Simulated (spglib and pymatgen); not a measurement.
Space group P-3m1 (No. 164); a = b = 3.797 Å, c = 6.153 Å, α = β = 90.00°, γ = 120.00°

```csv
atom,site,symmetry,x,y,z
Zr,1a,-3m.,0.0000,0.0000,0.0000
Cu,2d,3m.,0.6667,0.3333,0.3611
P,2d,3m.,0.3333,0.6667,0.2522
```

### Question
Which lines does a powder of this crystal give with Co Kα radiation (λ = 1.79026 Å)?

### Answer
Simulated powder pattern, Co Kα, λ = 1.79026 Å (kinematic, ideal powder, no thermal factors, no anomalous dispersion; the 30 strongest lines at most, above 1 %, up to 2θ = 90°):

```csv
2θ (°),d (Å),I/Imax (%),hkl
35.96,2.900,100,(1 0 -1 1)+(0 1 -1 1)
46.96,2.247,74,(0 1 -1 2)+(1 0 -1 2)
51.76,2.051,13,(0003)
56.26,1.899,57,(1 1 -2 0)
61.91,1.740,14,(1 0 -1 3)+(0 1 -1 3)
68.60,1.588,15,(0 2 -2 1)+(2 0 -2 1)
76.24,1.450,17,(2 0 -2 2)+(0 2 -2 2)
79.95,1.393,31,(1 1 -2 3)+(1 0 -1 4)
88.50,1.283,5.3,(0 2 -2 3)+(2 0 -2 3)
```

Structure: Materials Project mp-8219, relaxed with DFT. Analysis: spglib and pymatgen, 0.01 Å.
